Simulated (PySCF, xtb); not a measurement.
GeH₃O₄, SMILES [O][Ge]([OH])([OH])[OH] (connectivity only; charge and spin as stated), charge -1, multiplicity 1. One conformer was computed; it need not be the lowest.

Harmonic wavenumbers (cm⁻¹) from GFN2-xTB in xtb at its own minimum, in rising order: 81, 186, 196, 201, 242, 256, 273, 301, 450, 456, 500, 826, 838, 847, 880, 3704, 3714, 3716.

**Question.** What does PBE-D3(BJ)/def2-SVPD in PySCF give at its own minimum? (An estimate is asked for; the answer gives what the named calculation found.)

**Answer.** 136, 164, 200, 239, 248, 251, 299, 315, 562, 586, 598, 832, 871, 912, 925, 3726, 3729, 3735. Paired by order, the mean absolute difference is 40 cm⁻¹ and the zero-point energies are 25.3 and 26.2 kcal/mol.
